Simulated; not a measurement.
Starting geometry of a relaxation: [Si(Me)3(OH)]+ (intended: bonds 9 C–H, 3 C–Si, 1 H–O, 1 O–Si), flat 2D drawing taken as the geometry.

```xyz
15

C     -1.5920     1.0750     0.0000
Si     0.0719     0.2935     0.0000
C      1.7358    -0.4880     0.0000
C     -0.7096    -1.3704     0.0000
O      0.8534     1.9574     0.0000
H     -2.5737     1.5361     0.0000
H     -1.1299     2.0588     0.0000
H     -2.1702     0.1554     0.0000
H      2.7179    -0.9493     0.0000
H      2.3133     0.4305     0.0000
H      1.3976    -1.5191     0.0000
H     -1.1707    -2.3522     0.0000
H      0.2106    -1.9490     0.0000
H     -1.7418    -1.0319     0.0000
H      1.7874     2.1532     0.0000
```
Charge +1, spin multiplicity 2.

The numbers are results of PBE0/def2-TZVP, unrestricted, not measurements.

After 117 energy evaluations the energy has fallen by 297.2 kcal/mol and it ends as a complex of C2H7OSi + CH3 (closest contact C1···H14 2.4 Å, total charge +1). Against the intended bonding: No longer counted as bonds: C1–Si2 (1.84 → 4.53 Å). The end point (C1): very flat minimum (lowest mode 9 cm⁻¹; its symmetry is not resolved).

Final geometry:
```xyz
15

C     -2.8781     0.9272    -1.1360
Si     1.1648    -0.0659     0.6455
C      2.2153    -0.8589    -0.6120
C     -0.5269    -0.5579     1.0478
O      1.6986     1.1707     1.4816
H     -3.6063     0.3278    -0.6065
H     -2.7075     1.9492    -0.8250
H     -2.5328     0.6022    -2.1082
H      1.6087    -1.1498    -1.4749
H      3.0383    -0.2200    -0.9365
H      2.6364    -1.7798    -0.1887
H     -0.8076    -0.2255     2.0487
H     -0.6553    -1.6388     0.9493
H     -1.2059    -0.0759     0.3189
H      2.5585     1.5953     1.3958
```

Another start of this set ends 18.0 kcal/mol lower at this level (the intended structure, bonds 9 C–H, 3 C–Si, 1 H–O, 1 O–Si; C1). At the end point <S²> = 0.75. The run left the plane of its flat start without a push: numerical noise or an electronic solution of lower symmetry broke it. Which piece holds the charge and spin is not read from the run. Distances between the pieces and their soft modes are only loosely converged. Bonds are judged by distance (1.2 times the sum of covalent radii, 1.32 for bridging hydrogen, 1.5 where pieces are held stiffly; atoms across a flat four-ring of two O, N, S or halogen bridges, and doubly bridged s-block atoms, are not joined).
